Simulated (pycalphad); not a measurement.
Source of the numbers: pycalphad with the COST 507 light-alloy database (1999); pressure 1 atm. The data set is of 1999 and partly superseded. Phase fractions are per mole of atoms. Diffusion is slow at the low end, where real alloys seldom reach equilibrium.

Q: Give the equilibrium state of Zn-0.3111Cu (wt.%) at 370 K.

A: 
```
T = 370.00 K, P = 101325 Pa, N = 1 mol of atoms
G = -15722 J/mol, H = 1788 J/mol, S = 47.33 J/(mol K)  (SER reference)
chemical potentials (J/mol): Zn -15616, Cu -48864
phase             fraction      x(Zn)      x(Cu)
HCP_ZN              0.9936     0.9977     0.0023
HCP_A3              0.0064     0.8507     0.1493
```

HCP_A3 is hcp; HCP_ZN is hcp (Zn). In Cu-Zn the hcp model also describes the ε phase near CuZn₄.
